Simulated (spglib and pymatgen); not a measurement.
# In$_{4}$Se$_{3}$ structure problem

Space group Pnnm (No. 58); a = 12.485 Å, b = 15.579 Å, c = 4.115 Å, α = 90.00°, β = 90.00°, γ = 90.00°

```csv
atom,site,symmetry,x,y,z
In,4g,..m,0.3931,0.4247,0.0000
In,4g,..m,0.3561,0.0361,0.0000
In,4g,..m,0.4737,0.1879,0.0000
In,4g,..m,0.1603,0.2107,0.5000
Se,4g,..m,0.1570,0.4293,0.0000
Se,4g,..m,0.1401,0.7705,0.0000
Se,4g,..m,0.1528,0.0988,0.0000
```

Primitive lattice vectors (Å):
```
12.4854   0.0000   0.0000
 0.0000  15.5793   0.0000
 0.0000   0.0000   4.1145
```

Q: Compute the reciprocal basis b1, b2, b3 (a_i·b_j = 2π δ_ij).

A: rows in 1/Å:
```
0.5032  0.0000  0.0000
0.0000  0.4033  0.0000
0.0000  0.0000  1.5271
```

Zone volume 0.3099 Å⁻³.

Q: Reduce the Γ-centred 2×2×6 Monkhorst–Pack mesh by symmetry and time reversal: how many points are left?

A: 16 of 24.

Coordinates from mp-19932 of the Materials Project (computed, not measured). By spglib and pymatgen, symprec 0.01 Å.
